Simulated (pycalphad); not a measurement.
An equivalent pycalphad script:

```python
from pycalphad import Database, equilibrium, calculate, variables as v
import numpy as np
db = Database('COST507.tdb')
comps = ['SN', 'ZR', 'VA']
phases = ['BCC_A2', 'BCT_A5', 'HCP_A3', 'LIQUID', 'OMEGA', 'SN2ZR', 'SN3ZR5', 'SNZR4']
eq = equilibrium(db, comps, phases, {v.X('ZR'): 0.854, v.T: np.arange(2000, 499, -40), v.P: 101325, v.N: 1}, output=['HM', 'SM'])
```

All values are pycalphad results on the COST 507 light-alloy database (1999) (1 atm), not direct measurements. The database dates from 1999; later assessments differ in places, in temperatures and in the compounds included. Phase fractions are per mole of atoms. Kinetics are ignored, which matters at the lower temperatures.

Results at three of the temperatures:

```
T = 840.00 K, P = 101325 Pa, N = 1 mol of atoms
G = -79467 J/mol, H = -19200 J/mol, S = 71.75 J/(mol K)  (SER reference)
chemical potentials (J/mol): Sn -298508, Zr -42019
phase             fraction      x(Sn)      x(Zr)
SNZR4               0.7243     0.2000     0.8000
HCP_A3              0.2757     0.0041     0.9959
```

```
T = 720.00 K, P = 101325 Pa, N = 1 mol of atoms
G = -71118 J/mol, H = -22651 J/mol, S = 67.32 J/(mol K)  (SER reference)
chemical potentials (J/mol): Sn -287981, Zr -34043
phase             fraction      x(Sn)      x(Zr)
SNZR4               0.7287     0.2000     0.8000
HCP_A3              0.2713   0.000973     0.9990
```

```
T = 600.00 K, P = 101325 Pa, N = 1 mol of atoms
G = -63336 J/mol, H = -25988 J/mol, S = 62.25 J/(mol K)  (SER reference)
chemical potentials (J/mol): Sn -277672, Zr -26693
phase             fraction      x(Sn)      x(Zr)
SNZR4               0.7298     0.2000     0.8000
HCP_A3              0.2702   0.000137     0.9999
```

Changes of the phase set, refined by bisection:

| T (K) | phases above | phases below |
|---|---|---|
| 1890.4 | liquid | bcc + liquid |
| 1875.7 | bcc + liquid | bcc |
| 1812.5 | bcc | bcc + SN3ZR5 |
| 1595.5 | bcc + SN3ZR5 | bcc + SNZR4 |
| 1253.9 | bcc + SNZR4 | hcp + SNZR4 |

Database names, with the compositions (at.%) that they take in these runs: SN3ZR5: Zr 62 Sn 38; SNZR4: Zr 80 Sn 20. HCP_A3 is hcp.
